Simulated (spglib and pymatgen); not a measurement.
# LaMgAg in P-62m

Space group P-62m (No. 189); a = b = 7.873 Å, c = 4.383 Å, α = β = 90.00°, γ = 120.00°

```json
[
 {"atom": "La", "site": "3g", "symmetry": "m2m", "x": "0.4183", "y": "0.4183", "z": "0.5000"},
 {"atom": "Mg", "site": "3f", "symmetry": "m2m", "x": "0.0000", "y": "0.2340", "z": "0.0000"},
 {"atom": "Ag", "site": "2c", "symmetry": "-6..", "x": "0.3333", "y": "0.6667", "z": "0.0000"},
 {"atom": "Ag", "site": "1b", "symmetry": "-62m", "x": "0.0000", "y": "0.0000", "z": "0.5000"}
]
```

The cell is strained by +3 % along [111]; perpendicular directions and fractional coordinates are kept.

What space group results, and how do the sites split?

Monoclinic, point group m (order 2, from 12), Pearson symbol mS18. Sites in one of the equivalent settings:

Space group Cm (No. 8); a = 8.054 Å, b = 13.636 Å, c = 4.415 Å, α = 90.00°, β = 91.44°, γ = 90.00°

```json
[
 {"atom": "La", "site": "2a", "symmetry": "m", "x": "0.9183", "y": "0.5000", "z": "0.5000"},
 {"atom": "La", "site": "4b", "symmetry": "1", "x": "0.2908", "y": "0.2908", "z": "0.5000"},
 {"atom": "Mg", "site": "2a", "symmetry": "m", "x": "0.7660", "y": "0.0000", "z": "0.0000"},
 {"atom": "Mg", "site": "4b", "symmetry": "1", "x": "0.1170", "y": "0.1170", "z": "0.0000"},
 {"atom": "Ag", "site": "4b", "symmetry": "1", "x": "0.0000", "y": "0.3333", "z": "0.0000"},
 {"atom": "Ag", "site": "2a", "symmetry": "m", "x": "0.5000", "y": "0.5000", "z": "0.5000"}
]
```

Structure: Materials Project mp-1079843, relaxed with DFT. Worked out with spglib and pymatgen to 0.01 Å.
